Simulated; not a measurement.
System: ZrSeS (1T monolayer).

The cell holds 3 atoms: 1 Zr, 1 S and 1 Se. Cell: a = 3.707 Å, b = 3.707 Å, c = 29.300 Å, α = 90.0°, β = 90.0°, γ = 120.0°. Vacuum lies along c.

```xyz
3
Lattice="3.7075 0.0000 0.0000 -1.8537 3.2108 0.0000 0.0000 0.0000 29.3000" Properties=species:S:1:pos:R:3
Zr    0.0000    0.0000   14.7723
S     0.0000    2.1405   16.1694
Se    1.8537    1.0703   13.1306
```

The structure was relaxed with PBE-D3(BJ). In the band run's own cell and settings the largest force is 0.09 eV/Å. The runs that relaxed it are not among those shown.

Gaps computed with an electronic-structure code without a self-energy: PBE 0.64 eV, PBE+SOC 0.53 eV and HSE06 1.34 eV.

What gap should G0W0 on PBE give (6×6×1 mesh, 514 empty bands, screening to 75 eV, PAW set soft_1 files)?

About 1.54 eV: on its mesh the run moves the gap from 0.64 eV by +0.90 eV. Among the scalar-relativistic levels given, HSE06 is nearest (−0.20 eV). Spin-orbit coupling is not in that value; its −0.11 eV at the PBE level would bring it to about 1.43 eV. Bands and cutoff are finite, so the gap is not at the basis limit. The miss can reach some tenths of an eV and take either sign; the mesh is an error of its own. The mesh in the plane is coarse for a sheet; gap and any exciton binding can still move on denser ones. The many-body steps are scalar-relativistic: spin-orbit coupling is not in them.

Measured cost of this study's runs, whether or not they are used above (ZrSeS, 3 atoms, k-mesh 6×6×1, cutoff 420 eV), all on 4 threads of Arm Neoverse V1, shared host:

| run | level | empty bands | screening cutoff | frequencies | wall time |
| --- | --- | --- | --- | --- | --- |
| SCF and bands | PBE | – | – | – | 4.9 s |
| G0W0 | PBE | 514 | 75 eV | contour deformation | 6.4 min |
| SCF and bands | HSE06 | – | – | – | 79 s |
| SCF and bands | PBE, spin-orbit | – | – | – | 14 s |

[Paths, hosts, dates, memory and timing lines, banners, echoed tables and standing remarks are left out of the program output.]

[Logs are printed without paths, hosts, clocks, repeated set-up lines and the standing remarks that a program may print on its own settings, such as how far it seeks lower states.]

[Runs of the session that timed out or met a known fault of the program may be left out.]

[Cells called generated may have been cut or substituted from an entry of the Crystallography Open Database or the Materials Project.]

[Hosts, paths, dates, database ids (printed as entryN), source tags and the programs' standing remarks are cut or masked in the printed files.]
